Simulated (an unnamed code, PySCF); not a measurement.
Reaction (SMILES): CC(C)C=O + 5 [H][H] (H2) -> 4 C (CH4) + O (H2O)
Structures are relaxed separately at B3LYP-D3(BJ)/def2-TZVP in the unnamed code, one conformer each, not searched for the lowest.
Geometry of the first species:
```
C
H 1 1.0995
C 1 1.5109 2 104.88
O 3 1.2031 1 125.47 2 120.13
H 3 1.1127 4 120.29 1 -179.51
C 1 1.5223 2 109.68 3 121.10
H 6 1.0896 1 111.26 2 -60.31
H 6 1.0910 7 108.64 1 -121.80
H 6 1.0910 7 107.43 8 -116.98
C 1 1.5357 2 107.29 3 -115.92
H 10 1.0904 1 110.34 2 -59.88
H 10 1.0919 11 107.93 1 -122.28
H 10 1.0920 11 108.02 12 -116.69
```

Wanted: energy of full hydrogenation (enthalpy at 298 K, with B3LYP-D3(BJ) rigid-rotor harmonic-oscillator terms from PySCF), in kcal/mol. Valence correlation only, unless marked. Spin-orbit coupling is left out. No relativistic terms. CBS marks a two-point X^-3 extrapolation of the correlation energy; Hartree-Fock from the larger set. [CCSD(T)-MP2]/basis is that difference in the basis named.

Level to compare with: RI-MP2/CBS(cc-pVTZ,cc-pVQZ)+[CCSD(T)-MP2]/cc-pVTZ (unnamed code), -78.3 kcal/mol. It is a level with limits of its own, and the differences hold the functionals' basis error too.

Question: Rank these functionals by how close they come to RI-MP2/CBS(cc-pVTZ,cc-pVQZ)+[CCSD(T)-MP2]/cc-pVTZ, closest first: LC-wPBE/def2-TZVPD (unnamed code); wB97X-V/def2-TZVPD (unnamed code); wB97X/def2-TZVPD (unnamed code).

Answer: wB97X-V/def2-TZVPD (range-separated hybrid with VV10, -77.2 kcal/mol, difference 1.1), wB97X/def2-TZVPD (range-separated hybrid, -82.3 kcal/mol, difference -4.0), LC-wPBE/def2-TZVPD (range-separated hybrid, -83.9 kcal/mol, difference -5.6)
